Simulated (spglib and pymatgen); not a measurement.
Space group I-42m (No. 121); a = b = 6.093 Å, c = 12.067 Å, α = β = γ = 90.00°

```tsv
atom	site	symmetry	x	y	z
Zn	2a	-42m	0.0000	0.0000	0.0000
Cu	4d	-4..	0.0000	0.5000	0.2500
Ge	2b	-42m	0.0000	0.0000	0.5000
Te	8i	..m	0.2513	0.2513	0.1332
```

All Ge atoms are moved by 0.15 Å along [110], the rest is kept.

Task: What space group results, and how do the sites split?

Result: Monoclinic, point group m (order 2, from 8), Pearson symbol mS16. (No energy is implied.) Sites in one of the equivalent settings:

Space group Cm (No. 8); a = 8.617 Å, b = 8.617 Å, c = 7.414 Å, α = 90.00°, β = 125.53°, γ = 90.00°

| atom | site | symmetry | x | y | z |
|---|---|---|---|---|---|
| Zn | 2a | m | 0.0000 | 0.0000 | 0.0000 |
| Cu | 4b | 1 | 0.5000 | 0.2500 | 0.5000 |
| Ge | 2a | m | 0.5174 | 0.0000 | 0.0000 |
| Te | 2a | m | 0.1180 | 0.0000 | 0.7335 |
| Te | 4b | 1 | 0.1332 | 0.2513 | 0.2665 |
| Te | 2a | m | 0.1155 | 0.5000 | 0.7335 |

Coordinates from mp-12854 of the Materials Project (computed, not measured). (spglib and pymatgen; tolerance 0.01 Å.)
